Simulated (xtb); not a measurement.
C2H2 (SMILES [C]=C), singlet, from a rough starting geometry; GFN2-xTB in xtb.

The xtb input:
```
$ xtb mol.xyz --gfn 2 --opt vtight --json

# file mol.xyz
4

C      0.02083757     0.00179979     0.02260957
C      1.14919061    -0.11077143    -0.51949056
H     -0.23560420     0.72356842     0.80854038
H     -0.84426493    -0.58342679    -0.33633921
```

It wrote (shortened):

```
   ID    Z sym.   atoms
    1    6 C      1, 2
    2    1 H      3, 4

           -------------------------------------------------
          |                Calculation Setup                |
           -------------------------------------------------

           -------------------------------------------------
          |                 G F N 2 - x T B                 |
           -------------------------------------------------

          ...................................................
          :                      SETUP                      :
          :.................................................:
          :  # basis functions                  10          :
          :  # atomic orbitals                  10          :
          :  # shells                            6          :
          :  # electrons                        10          :
          :  max. iterations                   250          :
          :  Hamiltonian                  GFN2-xTB          :
          :  restarted?                      false          :
          :  GBSA solvation                  false          :
          :  PC potential                    false          :
          :  electronic temp.          300.0000000     K    :
          :  accuracy                    1.0000000          :
          :  -> integral cutoff          0.2500000E+02      :
          :  -> integral neglect         0.1000000E-07      :
          :  -> SCF convergence          0.1000000E-05 Eh   :
          :  -> wf. convergence          0.1000000E-03 e    :
          :  Broyden damping             0.4000000          :
          :  net charge                          0          :
          :  unpaired electrons                  0          :
          ...................................................

 iter      E             dE          RMSdq      gap      omega  full diag
   1     -5.2191593 -0.521916E+01  0.931E+00    2.23       0.0  T
   2     -5.2247280 -0.556871E-02  0.535E+00    2.28       1.0  T
   3     -5.2028997  0.218284E-01  0.266E+00    2.48       1.0  T
   4     -5.2266910 -0.237913E-01  0.446E-01    2.44       1.0  T
   5     -5.2268204 -0.129399E-03  0.488E-01    2.47       1.0  T
   6     -5.2260230  0.797436E-03  0.578E-01    2.45       1.0  T
   7     -5.2277163 -0.169334E-02  0.119E-02    2.47       4.2  T
   8     -5.2277161  0.195442E-06  0.841E-03    2.47       5.9  T
   9     -5.2277163 -0.224927E-06  0.112E-03    2.47      44.7  T
  10     -5.2277163  0.311314E-08  0.115E-03    2.47      43.5  T
  11     -5.2277163 -0.678452E-08  0.214E-04    2.47     234.0  T
  12     -5.2277163 -0.134183E-09  0.137E-04    2.47     363.8  T

   *** convergence criteria satisfied after 12 iterations ***

         :::::::::::::::::::::::::::::::::::::::::::::::::::::
         ::                     SUMMARY                     ::
         :::::::::::::::::::::::::::::::::::::::::::::::::::::
         :: total energy              -5.118546653950 Eh    ::
         :: gradient norm              0.062579660793 Eh/a0 ::
         :: HOMO-LUMO gap              2.470743956631 eV    ::
         ::.................................................::
         :: SCC energy                -5.227716329747 Eh    ::
         :: -> isotropic ES           -0.007056944401 Eh    ::
         :: -> anisotropic ES         -0.000945561208 Eh    ::
         :: -> anisotropic XC          0.010237571489 Eh    ::
         :: -> dispersion             -0.000798804686 Eh    ::
         :: repulsion energy           0.109169675796 Eh    ::
         :: add. restraining           0.000000000000 Eh    ::
         :: total charge               0.000000000000 e     ::
         :::::::::::::::::::::::::::::::::::::::::::::::::::::

      -----------------------------------------------------------
     |                   =====================                   |
     |                        A N C O P T                        |
     |                   =====================                   |
     |               Approximate Normal Coordinate               |
     |                Rational Function Optimizer                |
      -----------------------------------------------------------
      -----------------------------------------------------------
     |                   =====================                   |
     |                        A N C O P T                        |
     |                   =====================                   |
     |               Approximate Normal Coordinate               |
     |                Rational Function Optimizer                |
      -----------------------------------------------------------

          ...................................................
          :                      SETUP                      :
          :.................................................:
          :   optimization level         verytight          :
          :   max. optcycles                   200          :
          :   ANC micro-cycles                  20          :
          :   degrees of freedom                 6          :
          :.................................................:
          :   RF solver                   davidson          :
          :   write xtbopt.log                true          :
          :   linear?                        false          :
          :   energy convergence         0.1000000E-06 Eh   :
          :   grad. convergence          0.2000000E-03 Eh/α :
          :   maxmium RF displ.          1.0000000          :
          :   Hlow (freq-cutoff)         0.1000000E-01      :
          :   Hmax (freq-cutoff)         5.0000000          :
          :   S6 in model hess.         20.0000000          :
          ...................................................

generating ANC from exact Hessian ...
Using Lindh-Hessian (1995)
 Shifting diagonal of input Hessian by    8.4600852727454087E-003
 Lowest  eigenvalues of input Hessian
[...]
 * total energy  :    -5.1185467 Eh     change       -0.9847856E-10 Eh
 * total energy  :    -5.1135653 Eh     change        0.4981321E-02 Eh
 * total energy  :    -5.1194646 Eh     change       -0.5899246E-02 Eh
 * total energy  :    -5.1198915 Eh     change       -0.4268935E-03 Eh
 * total energy  :    -5.1200430 Eh     change       -0.1514782E-03 Eh
 * total energy  :    -5.1200442 Eh     change       -0.1213846E-05 Eh
 * total energy  :    -5.1200462 Eh     change       -0.2048785E-05 Eh
 * total energy  :    -5.1200513 Eh     change       -0.5049801E-05 Eh
 * total energy  :    -5.1200533 Eh     change       -0.1995746E-05 Eh
 * total energy  :    -5.1200538 Eh     change       -0.5112773E-06 Eh
 * total energy  :    -5.1200538 Eh     change       -0.4668523E-07 Eh
   *** GEOMETRY OPTIMIZATION CONVERGED AFTER 11 ITERATIONS ***
[...]
          :                      SETUP                      :
          :.................................................:
          :  # basis functions                  10          :
          :  # atomic orbitals                  10          :
          :  # shells                            6          :
          :  # electrons                        10          :
          :  max. iterations                   250          :
          :  Hamiltonian                  GFN2-xTB          :
          :  restarted?                      false          :
          :  GBSA solvation                  false          :
          :  PC potential                    false          :
          :  electronic temp.          300.0000000     K    :
          :  accuracy                    1.0000000          :
          :  -> integral cutoff          0.2500000E+02      :
          :  -> integral neglect         0.1000000E-07      :
          :  -> SCF convergence          0.1000000E-05 Eh   :
          :  -> wf. convergence          0.1000000E-03 e    :
          :  Broyden damping             0.4000000          :
          :  net charge                          0          :
          :  unpaired electrons                  0          :
          ...................................................

 iter      E             dE          RMSdq      gap      omega  full diag
   1     -5.2224191 -0.522242E+01  0.359E-05    2.49       0.0  T
   2     -5.2224191  0.401457E-12  0.226E-05    2.49    2211.7  T
   3     -5.2224191 -0.469846E-12  0.200E-05    2.49    2499.8  T

   *** convergence criteria satisfied after 3 iterations ***

         :::::::::::::::::::::::::::::::::::::::::::::::::::::
         ::                     SUMMARY                     ::
         :::::::::::::::::::::::::::::::::::::::::::::::::::::
         :: total energy              -5.120053816858 Eh    ::
         :: gradient norm              0.000030708143 Eh/a0 ::
         :: HOMO-LUMO gap              2.494143794565 eV    ::
         ::.................................................::
         :: SCC energy                -5.222419118081 Eh    ::
         :: -> isotropic ES           -0.007955562420 Eh    ::
         :: -> anisotropic ES         -0.000867260162 Eh    ::
         :: -> anisotropic XC          0.010217024311 Eh    ::
         :: -> dispersion             -0.000798079012 Eh    ::
         :: repulsion energy           0.102365301223 Eh    ::
         :: add. restraining           0.000000000000 Eh    ::
         :: total charge               0.000000000000 e     ::
         :::::::::::::::::::::::::::::::::::::::::::::::::::::

           -------------------------------------------------
          |                Property Printout                |
           -------------------------------------------------

    * Orbital Energies and Occupations

         #    Occupation            Energy/Eh            Energy/eV
      -------------------------------------------------------------
         1        2.0000           -0.6354712             -17.2921
         2        2.0000           -0.5543580             -15.0848
         3        2.0000           -0.5074149             -13.8075
         4        2.0000           -0.4294220             -11.6852
         5        2.0000           -0.4089544             -11.1282 (HOMO)
         6                         -0.3172963              -8.6341 (LUMO)
         7                         -0.2078404              -5.6556
         8                          0.1618082               4.4030
         9                          0.2778446               7.5605
        10                          0.6663229              18.1316
      -------------------------------------------------------------
                  HL-Gap            0.0916581 Eh            2.4941 eV
             Fermi-level           -0.3631254 Eh           -9.8811 eV

     #   Z          covCN         q      C6AA      α(0)
     1   6 C        2.832    -0.071    29.758     8.939
     2   6 C        0.981    -0.142    40.523    10.692
     3   1 H        0.926     0.106     1.728     2.056
     4   1 H        0.926     0.106     1.729     2.056

 Mol. C6AA /au·bohr⁶  :        208.699424
 Mol. C8AA /au·bohr⁸  :       5284.728307
 Mol. α(0) /au        :         23.743202

Wiberg/Mayer (AO) data.
largest (>0.10) Wiberg bond orders for each atom

 ---------------------------------------------------------------------------
     #   Z sym  total        # sym  WBO       # sym  WBO       # sym  WBO
 ---------------------------------------------------------------------------
     1   6 C    3.988 --     2 C    2.243     4 H    0.873     3 H    0.873
     2   6 C    2.451 --     1 C    2.243     3 H    0.104     4 H    0.104
     3   1 H    0.989 --     1 C    0.873     2 C    0.104
     4   1 H    0.989 --     1 C    0.873     2 C    0.104
 ---------------------------------------------------------------------------

Topologies differ in total number of bonds
Writing topology from bond orders to xtbtopo.mol

molecular dipole:
                 x           y           z       tot (Debye)
 q only:       -0.531       0.053       0.234
   full:       -1.041       0.103       0.458       2.902
molecular quadrupole (traceless):
                xx          xy          yy          xz          yz          zz
 q only:       -0.626       0.280       0.434       0.501       0.381       0.193
  q+dip:       -1.174       0.661       0.831       0.973       1.018       0.343
   full:       -2.457       0.935       1.678       1.932       1.060       0.780

optimized geometry written to: xtbopt.xyz

           -------------------------------------------------
          | TOTAL ENERGY               -5.120053816858 Eh   |
          | GRADIENT NORM               0.000030708143 Eh/α |
          | HOMO-LUMO GAP               2.494143794565 eV   |
           -------------------------------------------------
```
